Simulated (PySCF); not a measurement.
Gas-phase reaction: 2 InHCl2 + H2 ⇌ 2 InH2Cl + 2 Cl

Computed with PySCF (xtb for GFN2) and rigid-rotor harmonic-oscillator thermochemistry at 1 bar. † marks an energy on the PBE0/def2-TZVP geometry and frequencies; other levels use their own. MP2 and CCSD(T) freeze the core. Open shells (unrestricted): Cl (multiplicity 2); the rest are closed-shell singlets. GFN2 has no spin-polarisation term. Spin-orbit splitting is ignored; it lowers the true energy and changes the entropy of Cl. In: scalar-relativistic def2 core potential, no spin-orbit coupling. InHCl2, InH2Cl: computed as isolated molecules; such fragments, hydroxides, amides, oligomers or adducts are transient or little studied in the gas. MP2 isn't extrapolated to the basis-set limit. CCSD(T) isn't extrapolated to the basis-set limit.

```json
[
 {"level": "BLYP/def2-TZVP†", "ΔH°(298 K), kJ": "___"},
 {"level": "CCSD(T)/def2-SVP†", "ΔH°(298 K), kJ": "572"},
 {"level": "CCSD(T)/def2-TZVPP†", "ΔH°(298 K), kJ": "604"},
 {"level": "GFN2-xTB", "ΔH°(298 K), kJ": "625"},
 {"level": "MP2/def2-SVP†", "ΔH°(298 K), kJ": "___"},
 {"level": "MP2/def2-TZVPP†", "ΔH°(298 K), kJ": "___"},
 {"level": "PBE0/def2-QZVP†", "ΔH°(298 K), kJ": "618"},
 {"level": "LDA/def2-TZVP†", "ΔH°(298 K), kJ": "___"}
]
```

### Question
What belongs in the gaps?

### Answer

- BLYP/def2-TZVP†, ΔH°(298 K), kJ: 595
- MP2/def2-SVP†, ΔH°(298 K), kJ: 604
- MP2/def2-TZVPP†, ΔH°(298 K), kJ: 646
- LDA/def2-TZVP†, ΔH°(298 K), kJ: 696
